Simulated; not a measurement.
# The stack of 2H-WS2 under Zr2NO2 MXene, upper layer turned by 180° between two gates, part 2 of 3

Aim: screening and gap of the neutral stack of 2H-WS2 under Zr2NO2 MXene, upper layer turned by 180° between oppositely charged gates.

Plane-wave DFT, PBE-D3(BJ), built-in PAW.

So far. Step 2 (Relaxation): The lattice constant a goes from 3.199 to 3.214 Å.

### 3. Gated layer, displacement field 0, start network

The slab is cut off from its images along the normal. Two sheets of opposite charge stand for the gates, so the stack stays neutral in a displacement field; barriers ahead of the sheets keep electrons from leaking to them. The uncharged case sets the zero.

The cell differs from the one that the last finished run ended in (c 53.950 → 52.087 Å).

Input file input.yaml:

```yaml
crystal:
  lattice:
    - [3.2141305891, 0.0, 0.0]
    - [-1.6070652946, 2.7835187413, 0.0]
    - [0.0, 0.0, 52.087491614]
  atoms:
    - { symbol: S, position: [0.3333333333, 0.6666666667, 0.3983681947] }
    - { symbol: W, position: [0.0, 0.0, 0.4282529235] }
    - { symbol: S, position: [0.3333333333, 0.6666666667, 0.4580755363] }
    - { symbol: O, position: [0.0, 0.0, 0.5115067174] }
    - { symbol: Zr, position: [0.6666666667, 0.3333333333, 0.5304828728] }
    - { symbol: "N", position: [0.3333333333, 0.6666666667, 0.5565064441] }
    - { symbol: Zr, position: [0.0, 0.0, 0.5825219891] }
    - { symbol: O, position: [0.6666666667, 0.3333333333, 0.6016318053] }
  periodic: [true, true, false]
  symmetry: { detect: true }
kpoints:
  mp_grid: { grid: [30, 30, 1] }
  band_path:
    path: [[0, 0, 0], [0.5, 0, 0], [0.33333333, 0.33333333, 0], [0, 0, 0]]
    npoints: 16
hamiltonian:
  xc: pbe
  dispersion: d3bj
scf:
  occupations: { method: fermi_dirac, width: 0.05 }
  convergence: { dr2_threshold: 1.0e-10 }
output:
  forces: true
  eigenvalues: true
  dos: { projected: true, e_range: [-3, 3], de: 0.01 }
  write_potential: true
  write_density: true
  volumetric_format: npy
  elf: true
external_charges:
  - { charge: 0, barrier: 10, axis: 3, height: 34.837, sigma: 0.25 }
  - { charge: 0, barrier: 10, axis: 3, height: 17.25, sigma: 0.25 }
```

The run is started by

```sh
$ dft run input.yaml --threads 4 --pin off --max-ram 12288MiB --backend cpu --events-out ev --progress --plain --runs-dir out
```

Numbers of over 12 decimals in the logs are rounded to 6 here.

The log of the run:

```text
[...]
Crystal: 8 atoms, lattice volume = 466.006 Å³
Basis set: ecut = 420 eV, 9247 PW (Γ), exchange–correlation on 48×48×720 points (8 copies of the dense FFT grid, shifted against one another)
Bands: 42, of which v1, the nominal top of the filled ones, is band 34 counted from 1 (33 counted from 0)
Symmetry: 6 space group operations
[...]
k-points: 91 of 900 (time reversal used)
[...]
SCF iter   1: F=—  HF=-22087.931278 eV  |F-HF|=—  |Δ(HF+E_count)|=         —  Δρ=2.50e-3  dr2=3.12e-2  ethr=1.77e-3  ⟨swp⟩=14.1  Hψ=30082  notcnv=0
[...]
SCF iter  14: F=-22087.938892 eV  HF=-22087.938892 eV  |F-HF|=1.42e-10  |Δ(HF+E_count)|=  1.60e-10  Δρ=7.95e-8  dr2=7.72e-11  ethr=1.00e-12  ⟨swp⟩=11.0  Hψ=29882  notcnv=0
SCF 1 converged in 14 iterations: F = -22087.938892 eV  dr2 = 7.72e-11
[...]
NSCF: frozen V_eff on 49 k-points
[...]
SCF converged after 14 iterations
Free energy (F): -22087.938892 eV
[...]
Internal energy: -22087.923676 eV  (E = F + TS)
E sigma→0 (E₀):  -22087.931284 eV
Entropy (-TS):   -0.015216 eV (-1.902 meV/atom)
Fermi energy:    -4.894254 eV
[...]
--- Forces (eV/Å), atoms and charges each counted from 1 ---
  atom   1  S      0.00000000    -0.00000000     0.00230064
  atom   2  W      0.00000000     0.00000000     0.00240889
  atom   3  S      0.00000000    -0.00000000    -0.00043436
  atom   4  O      0.00000000    -0.00000000    -0.02069418
  atom   5  Zr    -0.00000000    -0.00000000     0.02294729
  atom   6  N      0.00000000     0.00000000     0.00215666
  atom   7  Zr     0.00000000     0.00000000    -0.02583627
  atom   8  O     -0.00000000     0.00000000     0.02048850
  external charge   1     0.00000000     0.00000000     0.00084251
  external charge   2     0.00000000     0.00000000    -0.00417953
  max |Σ_I F_I| component, the external charges' with the atoms': 1.57e-7 eV/Å
--- Band table (eV; the first three rows and the last of 91) ---
  k-point 0: bands = [... 30 lower, -7.4266, -7.4266, -5.5736, -4.3505, -4.3505, -4.0619, -2.9084, -2.9084, ... 4 higher]
  k-point 1: bands = [... 30 lower, -7.4558, -7.2697, -5.5864, -4.3484, -4.3124, -4.0780, -2.9277, -2.8735, ... 4 higher]
  k-point 2: bands = [... 30 lower, -7.5394, -7.1249, -5.6274, -4.3938, -4.2044, -4.0682, -2.9732, -2.8707, ... 4 higher]
  k-point 90: bands = [... 30 lower, -8.7531, -7.9892, -5.7365, -4.0464, -3.9454, -3.3411, -3.2785, -2.3088, ... 4 higher]
```

Elapsed: 2.3 min, on 4 threads of Arm Neoverse V1, shared host; peak memory 1.7 GiB.

Reading the cycles: dr2 is the Hartree energy of the density residual (eV), the measure of convergence; HF is the Harris–Foulkes estimate of the energy, which meets the free energy F at convergence.

This step gave:

| Property | Result |
| --- | --- |
| energy at zero smearing | -22087.9313 eV |
| potential beyond the upper barrier and gate, less the barrier, from the Fermi level | 4.873 eV |

Running mean over a fixed 2.7 Å (it still follows the layers) of the planar mean; beyond a gate it holds the 10 eV model barrier. The electron's electrostatic potential energy less the Fermi level by z:

z (Å), electron's electrostatic potential energy less the Fermi level (eV) and a bar from the least value:
```
        4       14.9 ##############################
        6       14.9 ##############################
        8       14.9 ##############################
       10       14.9 ##############################
       12       14.9 ##############################
       14       14.9 ##############################
       16       14.3 #############################
       18        7.1 #####################
       20       -1.4 ############
       22      -11.3 #
       24       -4.9 ########
       26       -2.7 ###########
       28      -12.4 
       30      -12.4 
       32       -2.0 ###########
       34        6.8 #####################
       36       14.0 #############################
       38       14.9 ##############################
       40       14.9 ##############################
       42       14.9 ##############################
       44       14.9 ##############################
       46       14.9 ##############################
       48       14.9 ##############################
```

The density of states has structure finer than the step of the table below, so its rows give means over 0.2 eV, whole bins alone (the curve runs from -3 to 1.87 eV). Peaks (eV: height): -2.82: 8.40, -2.55: 4.48, -1.69: 5.58, 0.11: 2.93, 1.51: 6.60, 1.80: 12.0.

The density of states by energy, zero at the Fermi level; means over each step:

energy (eV), density of states (states/eV a cell) and a bar from the least value:
```
     -2.8        4.3 ######################
     -2.6        2.8 #############
     -2.4        2.1 #########
     -2.2        2.2 ##########
     -2.0        1.3 ####
     -1.8        2.1 #########
     -1.6        3.0 ##############
     -1.4        1.8 #######
     -1.2        1.2 ####
     -1.0        0.9 ##
     -0.8        0.6 
     -0.6        1.1 ###
     -0.4        1.4 #####
     -0.2        1.6 ######
      0.0        1.9 ########
      0.2        1.9 ########
      0.4        1.1 ###
      0.6        1.1 ###
      0.8        1.5 #####
      1.0        1.6 ######
      1.2        2.2 ##########
      1.4        4.4 #######################
      1.6        5.6 ##############################
```

Projected DOS per atom over height of the atomic layer and energy from the Fermi level. Layers: S W S O Zr N Zr O from below.

Ten even steps from '_' (0.00 states/eV) to '@' (3.52 states/eV), each cell a mean:
```
::@@::__==__==__
..**..__::__..__
__--____..__..__
________..__..__
________..__..__
________..__..__
________..__..__
________..__..__
________::__::__
________..__..__
________..__..__
________________
__..____________
__::____________
__--____________
..==..__________
__==____________
..__..__________
::__::__________
::__::__________
--..--__________
--::--__________
```
Columns: height of the atomic layer (Å) from 20.8 to 31.3 (not evenly spaced); rows upwards: energy from the Fermi level (eV) from -2.98 to 1.87.

Electronic bands along the path, in eV, zero at the Fermi level:

```
  point  band 30  band 31  band 32  band 33  band 34  band 35  band 36  band 37
      Γ    -2.60    -2.53    -2.53    -0.68     0.54     0.54     0.83     1.99
halfway    -3.45    -2.94    -2.37    -1.61    -0.28     1.51     1.63     1.68
      M    -3.63    -2.83    -2.19    -1.71    -0.66     1.78     1.89     2.36
halfway    -3.66    -3.60    -2.86    -1.27     0.05     1.57     1.91     2.24
      K    -4.14    -3.86    -3.09    -0.84     0.85     0.95     1.55     1.62
halfway    -3.49    -3.15    -2.14    -1.66     0.15     0.93     1.28     1.95
      Γ    -2.60    -2.53    -2.53    -0.68     0.54     0.54     0.83     1.99
```

ELF in the ca plane at fractional y = 1.000, with atoms of W and O and Zr within 0.2 Å of it. It is the smooth field of the valence electrons, not physical close to the nuclei.

Ten even steps from '0' (0.00) to '9' (0.84), each cell a mean:
```
00002226747522100169879721213875961000000000
00235533675345420038986311232488621100000000
13678874222478863003432221464222235421000000
35899986434689986100002442477411477641000000
25788885323688885101112331476311367631000000
02457753343367652015763111343245323310000000
00013435777433210059998511222798841000000000
00001237516622100179758731113852871000000000
```
Columns run along c (16.0 Å, from fractional 0.37 to 0.67 of the cell), rows up along a (3.2 Å). Atoms in or near the plane, at fractional coordinates: W at (0.43, 0.00), O at (0.51, 0.00), Zr at (0.58, 0.00).

Electrostatic potential energy in the ca plane at fractional y = 1.000, with atoms of W and O and Zr within 0.2 Å of it. With pseudopotentials it is smooth inside the atoms' cores, unlike the true potential.

Ten even steps from '0' (-67 eV) to '9' (1 eV), each cell a mean:
```
99999973000489999997325889987300058999999999
99999986324789999999778888888632478999999999
99998888777888899999987778888877789999999999
99988888888887899999987667888888899999999999
99998888888888899999987667888888889999999999
99999887656888999999988778888765689999999999
99999984102589999998546888987410268999999999
99999972000389999996214899986200047999999999
```
Columns run along c (16.0 Å, from fractional 0.37 to 0.67 of the cell; values clipped at the 3rd and 97th percentile), rows up along a (3.2 Å). Atoms in or near the plane, at fractional coordinates: W at (0.43, 0.00), O at (0.51, 0.00), Zr at (0.58, 0.00).

Valence density in the ca plane at fractional y = 1.000, with atoms of W and O and Zr within 0.2 Å of it. It is the smooth field of the valence electrons, not physical close to the nuclei.

Values in e/Å³, 5 rows by 16 columns, each cell a mean:
```
0.0 0.0 0.0 0.2 1.8 3.7 0.4 0.1 0.2 3.2 0.7 0.2 1.3 3.1 0.3 0.0
0.0 0.0 0.1 0.3 0.5 0.6 0.4 0.2 0.1 0.3 0.4 0.3 0.4 0.6 0.2 0.0
0.0 0.0 0.1 0.5 0.4 0.3 0.5 0.3 0.0 0.1 0.6 0.5 0.3 0.3 0.3 0.0
0.0 0.0 0.0 0.3 0.7 1.3 0.4 0.1 0.1 0.7 0.4 0.2 0.5 1.1 0.2 0.0
0.0 0.0 0.0 0.1 2.2 4.2 0.5 0.1 0.3 4.5 0.9 0.1 1.6 3.4 0.4 0.0
```
Columns run along c (16.0 Å, from fractional 0.33 to 0.64 of the cell), rows up along a (3.2 Å). Atoms in or near the plane, at fractional coordinates: W at (0.43, 0.00), O at (0.51, 0.00), Zr at (0.58, 0.00).

There is no gap.

### 4. Gated layer, displacement field 0.905 V/nm

input.yaml, as its differences from that of step 3:

```diff
@@ -30,3 +30,2 @@
   eigenvalues: true
-  dos: { projected: true, e_range: [-3, 3], de: 0.01 }
   write_potential: true
@@ -34,5 +33,6 @@
   volumetric_format: npy
-  elf: true
 external_charges:
   - { charge: 0, barrier: 10, axis: 3, height: 34.837, sigma: 0.25 }
+  - { charge: -0.004473, axis: 3, height: 36.337, sigma: 0.5 }
   - { charge: 0, barrier: 10, axis: 3, height: 17.25, sigma: 0.25 }
+  - { charge: 0.004473, axis: 3, height: 15.75, sigma: 0.5 }
```

The log of the run:

```text
[...]
Crystal: 8 atoms, lattice volume = 466.006 Å³
Basis set: ecut = 420 eV, 9247 PW (Γ), exchange–correlation on 48×48×720 points (8 copies of the dense FFT grid, shifted against one another)
Bands: 42, of which v1, the nominal top of the filled ones, is band 34 counted from 1 (33 counted from 0)
Symmetry: 6 space group operations
[...]
k-points: 91 of 900 (time reversal used)
[...]
SCF iter   1: F=—  HF=-22094.541932 eV  |F-HF|=—  |Δ(HF+E_count)|=         —  Δρ=6.68e-2  dr2=4.13e1  ethr=3.10e-3  ⟨swp⟩=13.3  Hψ=29237  notcnv=0  defer=16
[...]
SCF iter  20: F=-22087.937203 eV  HF=-22087.937203 eV  |F-HF|=3.09e-10  |Δ(HF+E_count)|=  7.68e-10  Δρ=7.44e-8  dr2=4.96e-11  ethr=1.00e-12  ⟨swp⟩=28.2  Hψ=44527  notcnv=0
SCF 1 converged in 20 iterations: F = -22087.937203 eV  dr2 = 4.96e-11
[...]
SCF converged after 20 iterations
Free energy (F): -22087.937203 eV
[...]
Internal energy: -22087.921985 eV  (E = F + TS)
E sigma→0 (E₀):  -22087.929594 eV
Entropy (-TS):   -0.015218 eV (-1.902 meV/atom)
Fermi energy:    -4.856779 eV
[...]
--- Forces (eV/Å), atoms and charges each counted from 1 ---
  atom   1  S      0.00000000    -0.00000000     0.00469466
  atom   2  W      0.00000000     0.00000000    -0.00260819
  atom   3  S      0.00000000    -0.00000000     0.00345330
  atom   4  O      0.00000000    -0.00000000    -0.05671007
  atom   5  Zr    -0.00000000    -0.00000000     0.06125824
  atom   6  N      0.00000000    -0.00000000    -0.00562163
  atom   7  Zr     0.00000000     0.00000000     0.01682956
  atom   8  O     -0.00000000     0.00000000    -0.01766761
  external charge   1     0.00000000     0.00000000     0.00079044
  external charge   2     0.00000000     0.00000000    -0.00020251
  external charge   3     0.00000000     0.00000000    -0.00441728
  external charge   4     0.00000000     0.00000000     0.00020213
  max |Σ_I F_I| component, the external charges' with the atoms': 1.03e-6 eV/Å
--- Band table (eV; the first three rows and the last of 91) ---
  k-point 0: bands = [... 30 lower, -7.5068, -7.5068, -5.6521, -4.3129, -4.3129, -4.0242, -2.9876, -2.9876, ... 4 higher]
  k-point 1: bands = [... 30 lower, -7.5360, -7.3463, -5.6649, -4.3108, -4.2748, -4.0403, -3.0073, -2.9522, ... 4 higher]
  k-point 2: bands = [... 30 lower, -7.6196, -7.2023, -5.7061, -4.3562, -4.1668, -4.0305, -3.0538, -2.9498, ... 4 higher]
  k-point 90: bands = [... 30 lower, -8.7977, -8.0688, -5.8165, -4.1265, -3.9078, -3.3132, -3.2364, -2.3753, ... 4 higher]
```

Run time: 2.6 min. Hardware: 4 threads; peak memory 1.7 GiB.

Numbers from this step:

| Quantity | Value |
| --- | --- |
| energy at zero smearing | -22087.9296 eV |
| potential beyond the upper barrier and gate, less the barrier, from the Fermi level | 5.281 eV |

The electronic bands at the labelled points (eV, zero at the Fermi level):

```
  point  band 30  band 31  band 32  band 33  band 34  band 35  band 36  band 37
      Γ    -2.70    -2.65    -2.65    -0.80     0.54     0.54     0.83     1.87
halfway    -3.45    -3.06    -2.49    -1.73    -0.28     1.44     1.56     1.59
      M    -3.63    -2.94    -2.31    -1.83    -0.66     1.77     1.78     2.24
halfway    -3.74    -3.64    -2.98    -1.39     0.05     1.45     1.91     2.24
      K    -4.14    -3.94    -3.21    -0.96     0.73     0.95     1.54     1.62
halfway    -3.49    -3.26    -2.26    -1.78     0.15     0.92     1.17     1.83
      Γ    -2.70    -2.65    -2.65    -0.80     0.54     0.54     0.83     1.87
```

Force by atom:

```
atom  x (eV/Å)  y (eV/Å)  z (eV/Å)    size
  S1    0.0000    0.0000    0.0047  0.0047
  W2    0.0000    0.0000   -0.0026  0.0026
  S3    0.0000    0.0000    0.0035  0.0035
  O4    0.0000    0.0000   -0.0567  0.0567
 Zr5    0.0000    0.0000    0.0613  0.0613
  N6    0.0000    0.0000   -0.0056  0.0056
 Zr7    0.0000    0.0000    0.0168  0.0168
  O8    0.0000    0.0000   -0.0177  0.0177
```

There is no gap.

Of the bands kept, 1 crosses the Fermi level on this path.

### 5. Gated layer, displacement field 1.81 V/nm

input.yaml, as its differences from that of step 4:

```diff
@@ -35,4 +35,4 @@
   - { charge: 0, barrier: 10, axis: 3, height: 34.837, sigma: 0.25 }
-  - { charge: -0.004473, axis: 3, height: 36.337, sigma: 0.5 }
+  - { charge: -0.008947, axis: 3, height: 36.337, sigma: 0.5 }
   - { charge: 0, barrier: 10, axis: 3, height: 17.25, sigma: 0.25 }
-  - { charge: 0.004473, axis: 3, height: 15.75, sigma: 0.5 }
+  - { charge: 0.008947, axis: 3, height: 15.75, sigma: 0.5 }
```

The log of the run:

```text
[...]
Crystal: 8 atoms, lattice volume = 466.006 Å³
Basis set: ecut = 420 eV, 9247 PW (Γ), exchange–correlation on 48×48×720 points (8 copies of the dense FFT grid, shifted against one another)
Bands: 42, of which v1, the nominal top of the filled ones, is band 34 counted from 1 (33 counted from 0)
Symmetry: 6 space group operations
[...]
k-points: 91 of 900 (time reversal used)
[...]
--- Band table (eV; the first three rows and the last of 91) ---
  k-point 0: bands = [... 30 lower, -7.5873, -7.5873, -5.7309, -4.2761, -4.2761, -3.9874, -3.0682, -3.0682, ... 4 higher]
  k-point 1: bands = [... 30 lower, -7.6165, -7.4226, -5.7437, -4.2740, -4.2380, -4.0035, -3.0882, -3.0328, ... 4 higher]
  k-point 2: bands = [... 30 lower, -7.7001, -7.2796, -5.7850, -4.3194, -4.1300, -3.9937, -3.1357, -3.0291, ... 4 higher]
  k-point 90: bands = [... 30 lower, -8.8262, -8.1487, -5.8970, -4.2071, -3.8710, -3.2874, -3.1952, -2.4438, ... 4 higher]
[key lines of the parts left out:]
SCF converged after 22 iterations
Free energy (F): -22087.931750 eV
Fermi energy:    -4.820146 eV
```

Run time: 2.6 min. Hardware: 4 threads; peak memory 1.7 GiB; 10 min of CPU time.

The electronic bands at the labelled points (eV, zero at the Fermi level):

```
  point  band 30  band 31  band 32  band 33  band 34  band 35  band 36  band 37
      Γ    -2.80    -2.77    -2.77    -0.91     0.54     0.54     0.83     1.75
halfway    -3.45    -3.17    -2.60    -1.85    -0.28     1.33     1.45     1.57
      M    -3.63    -3.06    -2.42    -1.94    -0.66     1.65     1.78     2.13
halfway    -3.85    -3.65    -3.10    -1.51     0.05     1.34     1.91     2.23
      K    -4.13    -4.01    -3.33    -1.08     0.61     0.95     1.53     1.62
halfway    -3.50    -3.37    -2.37    -1.89     0.15     0.90     1.06     1.71
      Γ    -2.80    -2.77    -2.77    -0.91     0.54     0.54     0.83     1.75
```

There is no gap.

Of the bands kept, 1 crosses the Fermi level on this path.

### 6. Gated layer, displacement field 2.71 V/nm

input.yaml, as its differences from that of step 5:

```diff
@@ -35,4 +35,4 @@
   - { charge: 0, barrier: 10, axis: 3, height: 34.837, sigma: 0.25 }
-  - { charge: -0.008947, axis: 3, height: 36.337, sigma: 0.5 }
+  - { charge: -0.01342, axis: 3, height: 36.337, sigma: 0.5 }
   - { charge: 0, barrier: 10, axis: 3, height: 17.25, sigma: 0.25 }
-  - { charge: 0.008947, axis: 3, height: 15.75, sigma: 0.5 }
+  - { charge: 0.01342, axis: 3, height: 15.75, sigma: 0.5 }
```

The log of the run:

```text
[...]
Crystal: 8 atoms, lattice volume = 466.006 Å³
Basis set: ecut = 420 eV, 9247 PW (Γ), exchange–correlation on 48×48×720 points (8 copies of the dense FFT grid, shifted against one another)
Bands: 42, of which v1, the nominal top of the filled ones, is band 34 counted from 1 (33 counted from 0)
Symmetry: 6 space group operations
[...]
k-points: 91 of 900 (time reversal used)
[...]
--- Band table (eV; the first three rows and the last of 91) ---
  k-point 0: bands = [... 30 lower, -7.6680, -7.6680, -5.8098, -4.2403, -4.2403, -3.9515, -3.1496, -3.1496, ... 4 higher]
  k-point 1: bands = [... 30 lower, -7.6971, -7.4977, -5.8227, -4.2383, -4.2022, -3.9676, -3.1698, -3.1143, ... 4 higher]
  k-point 2: bands = [... 30 lower, -7.7806, -7.3564, -5.8639, -4.2837, -4.0942, -3.9579, -3.2186, -3.1083, ... 4 higher]
  k-point 90: bands = [... 30 lower, -8.8352, -8.2287, -5.9778, -4.2879, -3.8353, -3.2644, -3.1550, -2.5125, ... 4 higher]
[key lines of the parts left out:]
SCF converged after 21 iterations
Free energy (F): -22087.922539 eV
Fermi energy:    -4.784583 eV
```

Run time: 2.6 min. Hardware: 4 threads; peak memory 1.7 GiB; 10 min of CPU time.

There is no gap.

[end of part 2 of 3]

[Logs are printed without paths, hosts, clocks, repeated set-up lines and the standing remarks that a program may print on its own settings, such as how far it seeks lower states.]

[Hosts, paths, dates, database ids (printed as entryN), source tags and the programs' standing remarks are cut or masked in the printed files.]

[Maps of the electrostatic potential energy from the program leave out the sawtooth potential of an applied field or a dipole correction, so their vacuum need not be flat; planar profiles and work functions include it.]

[The density of states shown here was stored with 400 of the rows of the run's finer table, so its peaks can read low, often by over a quarter, or be missed, and its means over a window can be off by a tenth or more.]
